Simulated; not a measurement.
# What NaGeH3 (model cell, started as cubic perovskite with Ge in the octahedra) distorts into, part 3 of 4

Wanted: the energy along a soft mode of NaGeH3 (model cell, started as cubic perovskite with Ge in the octahedra) and the structure at the end.

DFT PBE, scalar-relativistic, plane waves, PAW.

So far. Step 4 (The mode frozen in, largest atomic shift 0.32 Å): The run ends at a pressure of 3.14 GPa, with forces up to 0.40 eV/Å. Step 5 (Energy along the mode, all amplitudes (two of the runs …): The lowest of the steps tried is at 0.32 Å, 43.9 meV/atom below the parent; the bottom of the well need not coincide with a step.

The structure was built from a prototype and need not be the compound's stable phase.

### Step 6. Relaxation from the frozen mode (continued)

The steps of the relaxation (22 of 25):

```
step  energy less that of the first step (eV)  largest force component (eV/Å)  pressure (GPa)  volume (Å³)
   1                                   0.0000                          0.2825            3.14       120.77
   2                                  -0.2144                          0.1243            0.58       130.12
   3                                  -0.3613                          0.2383           -0.39       134.39
   4                                  -0.4599                          0.1500           -0.50       136.67
   6                                  -0.5545                          0.1330           -0.05       135.54
   7                                  -0.5736                          0.0121            0.16       133.31
   8                                  -0.5740                          0.0152            0.05       134.05
   9                                  -0.5739                          0.0224           -0.03       134.13
  10                                  -0.5740                          0.0006            0.00       134.15
 11*                                  -0.6721                          0.0061            0.87       134.15
  12                                  -0.7025                          0.0084            0.53       136.72
  14                                  -0.7759                          0.0079            0.17       144.07
  15                                  -0.7847                          0.0091            0.04       147.49
  16                                  -0.7840                          0.0168           -0.02       148.49
  17                                  -0.7840                          0.0151            0.01       148.51
  18                                  -0.7842                          0.0005            0.00       148.42
 19*                                  -0.8079                          0.0030            0.10       148.42
  20                                  -0.8125                          0.0066            0.09       151.00
  22                                  -0.8130                          0.0080            0.00       155.45
  23                                  -0.8130                          0.0033            0.00       155.53
  24                                  -0.8130                          0.0006            0.00       155.55
 25*                                  -0.8180                          0.0009           -0.01       155.55
```

Relaxation steps marked * repeat the geometry before them on a plane-wave basis chosen anew for their cell, so energy and pressure can jump there. Other such steps can lie between the rows shown. Relaxation step 9 was tried and not accepted.

The run keeps the 8 symmetry operations that it works with, so distortions that break them were not tested.

```
     cell as run  before  after   change
           a (Å)   3.923  4.748  +21.0 %
           b (Å)   3.923  4.748  +21.0 %
           c (Å)   7.846  7.804   -0.5 %
           γ (°)   90.00  62.12  -31.0 %
volume (Å³/atom)   12.08  15.55  +28.8 %
```

The atoms that moved most (Å, as changes of fractional coordinates times the final cell):

```
atom      dx      dy     dz  length
  H8   0.278   0.459  0.000   0.536
  H9   0.459   0.278  0.000   0.536
 H10  -0.459  -0.278  0.000   0.536
  H7  -0.278  -0.459  0.000   0.536
 Ge4  -0.140   0.140  0.000   0.198
 Ge3   0.140  -0.140  0.000   0.198
```

Numbers from this step:

```yaml
pressure: -0.005270 GPa
volume_per_atom: 15.55 Å³
gap_on_the_k_mesh: 0.8471 eV
```

The distorted start has space group Cmcm; the relaxation ends in Cmcm.

### Step 7. The new phase in its own primitive cell

The relaxed structure is symmetrised, reduced to its primitive cell and relaxed tightly, as its phonons need.

File input.yaml:

```yaml
crystal:
  lattice:
    - [4.0675223025, -2.4500085466, 0.0]
    - [4.0675223025, 2.4500085466, 0.0]
    - [0.0, 0.0, 7.8042212425]
  atoms:
    - { symbol: Na, position: [0.0, 0.0, 0.5] }
    - { symbol: Na, position: [0.0, 0.0, 0.0] }
    - { symbol: Ge, position: [0.5393817529, 0.4606182471, 0.25] }
    - { symbol: Ge, position: [0.4606182471, 0.5393817529, 0.75] }
    - { symbol: H, position: [0.5, 0.5, 0.0] }
    - { symbol: H, position: [0.5, 0.5, 0.5] }
    - { symbol: H, position: [0.461579675, 0.8283172481, 0.25] }
    - { symbol: H, position: [0.538420325, 0.1716827519, 0.75] }
    - { symbol: H, position: [0.1716827519, 0.538420325, 0.25] }
    - { symbol: H, position: [0.8283172481, 0.461579675, 0.75] }
kpoints:
  mp_grid: { grid: [6, 6, 4] }
hamiltonian:
  xc: pbe
scf:
  occupations: { method: fixed }
output:
  forces: true
  stress: true
  eigenvalues: true
relax:
  adjacent_minimum: "off"
  f_tol: 0.001
  max_steps: 60
  cell: { stress_tol: 0.01 }
```

Run with:

```sh
dft run input.yaml --threads 8 --pin off --max-ram 14336MiB --backend cpu --events-out ev --progress --plain --runs-dir out
```

Numbers of over 12 decimals in the logs are rounded to 6 here.

The log of the run:

```text
[...]
Crystal: 10 atoms, lattice volume = 155.545 Å³
Basis set: ecut = 420 eV, 3039 PW (Γ), exchange–correlation on 64×64×108 points (8 copies of the dense FFT grid, shifted against one another)
Bands: 36, of which v1, the nominal top of the filled ones, is band 26 counted from 1 (25 counted from 0)
Symmetry: 8 space group operations
[...]
k-points: 39 of 144
[...]
- { symbol: Na, position: [0, 0, 0] }
    - { symbol: Ge, position: [0.540185, 0.459815, 0.25] }
    - { symbol: Ge, position: [0.459815, 0.540185, 0.750000] }
    - { symbol: H, position: [0.5, 0.5, 0.0] }
    - { symbol: H, position: [0.5, 0.5, 0.5] }
    - { symbol: H, position: [0.461144, 0.826100, 0.25] }
    - { symbol: H, position: [0.538856, 0.173900, 0.750000] }
    - { symbol: H, position: [0.173900, 0.538856, 0.25] }
    - { symbol: H, position: [0.826100, 0.461144, 0.750000] }
[key lines of the parts left out:]
SCF converged after 8 iterations
Free energy (F): -11657.558363 eV
Fermi energy:    2.944761 eV
P = ⅓ Tr σ = 0.0024 GPa (0.024 kbar)
```

Elapsed: 12 s, on 8 threads of Arm Neoverse V2, shared host; peak memory 0.68 GiB; 88 s of CPU time.

The steps of the relaxation:

```
step  energy less that of the first step (eV)  largest force component (eV/Å)  pressure (GPa)  volume (Å³)
   1                                   0.0000                          0.0166            0.02       155.55
   2                                   0.0001                          0.0392            0.00       155.87
   3                                   0.0000                          0.0081            0.01       155.91
   4                                   0.0000                          0.0018            0.00       156.14
   5                                   0.0002                          0.0007            0.00       156.60
   6                                   0.0004                          0.0017            0.00       156.94
   7                                   0.0004                          0.0011            0.00       156.95
   8                                   0.0004                          0.0002            0.00       156.95
  9*                                  -0.0003                          0.0003            0.00       156.95
```

Relaxation steps marked * repeat the geometry before them on a plane-wave basis chosen anew for their cell, so energy and pressure can jump there.

The run keeps the 8 symmetry operations that it works with, so distortions that break them were not tested.

```
conventional cell, symmetrised  before  after  change
                         a (Å)   8.135  8.215  +1.0 %
                         b (Å)   4.900  4.896  -0.1 %
                         c (Å)   7.804  7.805  +0.0 %
              volume (Å³/atom)   15.55  15.70  +0.9 %
```

The atoms that moved most (Å, as changes of fractional coordinates times the final cell):

```
atom      dx      dy     dz  length
  H8   0.011   0.004  0.000   0.012
  H9   0.011  -0.004  0.000   0.012
 H10  -0.011   0.004  0.000   0.012
  H7  -0.011  -0.004  0.000   0.012
```

Numbers from this step:

```yaml
pressure: 0.002415 GPa
gap_on_the_k_mesh: 0.8863 eV
volume_per_atom: 15.70 Å³
direct_gap_on_mesh: 1.136 eV
```

The largest force component left is 0.27 meV/Å and the pressure is 0.002 GPa, within the tolerances set. The cell now holds 15.70 Å³/atom.

(Continued in part 4 of 4.)

[Logs are printed without paths, hosts, clocks, repeated set-up lines and the standing remarks that a program may print on its own settings, such as how far it seeks lower states.]

[Hosts, paths, dates, database ids (printed as entryN), source tags and the programs' standing remarks are cut or masked in the printed files.]
